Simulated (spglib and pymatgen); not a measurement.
Space group P-3m1 (No. 164); a = b = 4.149 Å, c = 7.052 Å, α = β = 90.00°, γ = 120.00°

```csv
atom,site,symmetry,x,y,z
Yb,1a,-3m.,0.0000,0.0000,0.0000
Al,2d,3m.,0.6667,0.3333,0.3684
Si,2d,3m.,0.3333,0.6667,0.2617
```

Question: Describe the stacking of atomic layers parallel to (100) and the surface mesh of an ideal cut.

Answer: Surface mesh 4.149 Å × 7.052 Å, angle 90.0°, area 29.25 Å². The stacking repeats (up to a lateral shift) every 3.593 Å. Layers (atoms within 0.1 Å grouped), per mesh:

```
layer  height (Å)  atoms  gap to next (Å)
-----  ----------  -----  ---------------
1            0.00     Yb             1.20
2            1.20  Al Si             1.20
3            2.40  Al Si             1.20
```

Coordinates from mp-10405 of the Materials Project (computed, not measured). (spglib and pymatgen; tolerance 0.01 Å.)
